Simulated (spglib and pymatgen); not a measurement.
Space group P-62m (No. 189); a = b = 8.907 Å, c = 4.122 Å, α = β = 90.00°, γ = 120.00°

```json
[
 {"atom": "La", "site": "2d", "symmetry": "-6..", "x": "0.3333", "y": "0.6667", "z": "0.5000"},
 {"atom": "La", "site": "1a", "symmetry": "-62m", "x": "0.0000", "y": "0.0000", "z": "0.0000"},
 {"atom": "Ga", "site": "3f", "symmetry": "m2m", "x": "0.0000", "y": "0.5312", "z": "0.0000"},
 {"atom": "Ga", "site": "3g", "symmetry": "m2m", "x": "0.7255", "y": "0.7255", "z": "0.5000"},
 {"atom": "Ni", "site": "6j", "symmetry": "m..", "x": "0.1659", "y": "0.3724", "z": "0.0000"},
 {"atom": "Ni", "site": "3g", "symmetry": "m2m", "x": "0.2864", "y": "0.2864", "z": "0.5000"}
]
```

Task: Generate every atomic position in the conventional cell.

Result: 18 atoms, in fractional coordinates:

| atom | x | y | z |
|---|---|---|---|
| La | 0.3333 | 0.6667 | 0.5000 |
| La | 0.6667 | 0.3333 | 0.5000 |
| La | 0.0000 | 0.0000 | 0.0000 |
| Ga | 0.0000 | 0.5312 | 0.0000 |
| Ga | 0.4688 | 0.4688 | 0.0000 |
| Ga | 0.5312 | 0.0000 | 0.0000 |
| Ga | 0.0000 | 0.2745 | 0.5000 |
| Ga | 0.2745 | 0.0000 | 0.5000 |
| Ga | 0.7255 | 0.7255 | 0.5000 |
| Ni | 0.1659 | 0.3724 | 0.0000 |
| Ni | 0.2065 | 0.8341 | 0.0000 |
| Ni | 0.3724 | 0.1659 | 0.0000 |
| Ni | 0.6276 | 0.7935 | 0.0000 |
| Ni | 0.7935 | 0.6276 | 0.0000 |
| Ni | 0.8341 | 0.2065 | 0.0000 |
| Ni | 0.0000 | 0.7136 | 0.5000 |
| Ni | 0.2864 | 0.2864 | 0.5000 |
| Ni | 0.7136 | 0.0000 | 0.5000 |

The structure is the DFT-relaxed one (GGA, GGA+U or r2SCAN) of Materials Project entry mp-1223449. (spglib and pymatgen; tolerance 0.01 Å.)
